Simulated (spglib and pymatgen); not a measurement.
# Ho2Al3Fe structure problem

An unreduced description of a crystal follows.

```xyz
6
Lattice="6.9722 5.7900 1.8910 4.5408 2.4421 -1.5564 2.2898 8.6347 2.4308" Properties=species:S:1:pos:R:3 pbc="T T T"
Al     3.4416     8.5952     2.2287
Al     6.9277    11.4902     3.1742
Al     5.7828     7.1728     1.9588
Fe     5.7120     9.8163     1.4505
Ho     3.1565     5.6722     1.1234
Ho     5.9777     5.3257    -0.6532
```

Find the space group, the conventional cell and the occupied Wyckoff positions.

Trigonal, point group -3m, Pearson symbol hR6; the primitive cell holds 6 atoms. Sites, in one of the equivalent choices of origin:

Space group R-3m, hexagonal axes (No. 166); a = b = 5.505 Å, c = 13.043 Å, α = β = 90.00°, γ = 120.00°

```
atom  site  symmetry       x       y       z
----  ----  --------  ------  ------  ------
Ho      6c        3m  0.0000  0.0000  0.3741
Al      9d      .2/m  0.5000  0.5000  0.5000
Fe      3a       -3m  0.0000  0.0000  0.0000
```

Structure: Materials Project mp-1224034, relaxed with DFT. Worked out with spglib and pymatgen to 0.01 Å.
